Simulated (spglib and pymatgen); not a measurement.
Total pair distribution g(r) of the ideal crystal, all pairs weighted alike, broadened by a Gaussian of σ = 0.08 Å:

(r (Å), g(r)): (2.1, 0.00); (2.2, 0.02); (2.3, 0.42); (2.4, 2.42); (2.5, 3.76); (2.6, 2.65); (2.7, 2.12); (2.8, 1.43); (2.9, 0.36); (3.0, 0.59); (3.1, 1.65); (3.2, 1.52); (3.3, 1.00); (3.4, 1.05); (3.5, 0.51); (3.6, 0.29); (3.7, 0.49); (3.8, 0.22); (3.9, 0.07); (4.0, 0.49); (4.1, 1.46); (4.2, 2.01); (4.3, 1.35); (4.4, 0.81); (4.5, 1.13); (4.6, 1.25); (4.7, 1.35); (4.8, 1.18); (4.9, 0.69); (5.0, 0.58); (5.1, 0.89); (5.2, 0.94); (5.3, 0.88); (5.4, 0.77); (5.5, 0.72); (5.6, 1.05); (5.7, 1.84); (5.8, 1.86); (5.9, 1.14); (6.0, 1.08)

### Question
Pick the candidate that matches the pair distribution.
(A) CaSi7Ir3, R-3c, hexagonal axes (No. 167), a = b = 7.6386 Å, c = 20.1323 Å, α = β = 90.00°, γ = 120.00°
(B) CaCuSi, P-6m2 (No. 187), a = b = 4.1218 Å, c = 4.0810 Å, α = β = 90.00°, γ = 120.00°
(C) CaIrO3, Pnma (No. 62), a = 5.6450 Å, b = 7.6463 Å, c = 5.2983 Å, α = β = γ = 90.00°
(D) Ca5(SiN3)2, C2/c (No. 15), a = 9.8097 Å, b = 6.0401 Å, c = 12.7263 Å, α = γ = 90.00°, β = 100.26°

### Answer
A, CaSi7Ir3, R-3c, hexagonal axes (No. 167), a = b = 7.6386 Å, c = 20.1323 Å, α = β = 90.00°, γ = 120.00°

Other candidates: CaCuSi, DFT-relaxed, Materials Project mp-1227246; Ca5(SiN3)2, DFT-relaxed, Materials Project mp-571333; CaIrO3, DFT-relaxed, Materials Project mp-555735.

Structure: Materials Project mp-1191649, relaxed with DFT. (spglib and pymatgen; tolerance 0.01 Å.)
